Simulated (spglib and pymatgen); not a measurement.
Input:

```
Nd5Co19B6
1.0
    5.12156     0.00000     0.00000
   -2.56078     4.43540     0.00000
    0.00000     0.00000    16.55490
Nd Co B
5 19 6
Direct
  0.00000   0.00000   0.70480
  0.00000   0.00000   0.29520
  0.00000   0.00000   0.09350
  0.00000   0.00000   0.90650
  0.00000   0.00000   0.50000
  0.50000   0.00000   0.58650
  0.50000   0.00000   0.41350
  0.50000   0.50000   0.58650
  0.50000   0.50000   0.41350
  0.00000   0.50000   0.58650
  0.00000   0.50000   0.41350
  0.66667   0.33333   0.70570
  0.33333   0.66667   0.29430
  0.33333   0.66667   0.70570
  0.66667   0.33333   0.29430
  0.50000   0.00000   0.17440
  0.50000   0.00000   0.82560
  0.50000   0.50000   0.17440
  0.50000   0.50000   0.82560
  0.00000   0.50000   0.17440
  0.00000   0.50000   0.82560
  0.00000   0.50000   0.00000
  0.50000   0.00000   0.00000
  0.50000   0.50000   0.00000
  0.66667   0.33333   0.91160
  0.33333   0.66667   0.08840
  0.33333   0.66667   0.91160
  0.66667   0.33333   0.08840
  0.33333   0.66667   0.50000
  0.66667   0.33333   0.50000
```

### Question
What is the symmetry of this crystal? Give space group, standard cell and sites.

### Answer
Hexagonal, point group 6/mmm, Pearson symbol hP30; the primitive cell holds 30 atoms. Sites, in one of the equivalent choices of origin:

Space group P6/mmm (No. 191); a = b = 5.1216 Å, c = 16.5549 Å, α = β = 90.00°, γ = 120.00°

```
atom  site  symmetry       x       y       z
----  ----  --------  ------  ------  ------
Nd      2e       6mm  0.0000  0.0000  0.2952
Nd      2e       6mm  0.0000  0.0000  0.0935
Nd      1b     6/mmm  0.0000  0.0000  0.5000
Co      6i       2mm  0.5000  0.5000  0.4135
Co      4h       3m.  0.3333  0.6667  0.2943
Co      6i       2mm  0.5000  0.5000  0.1744
Co      3f       mmm  0.0000  0.5000  0.0000
B       4h       3m.  0.3333  0.6667  0.0884
B       2d      -6m2  0.3333  0.6667  0.5000
```

The structure is the DFT-relaxed one (GGA, GGA+U or r2SCAN) of Materials Project entry mp-569415. (spglib and pymatgen; tolerance 0.01 Å.)
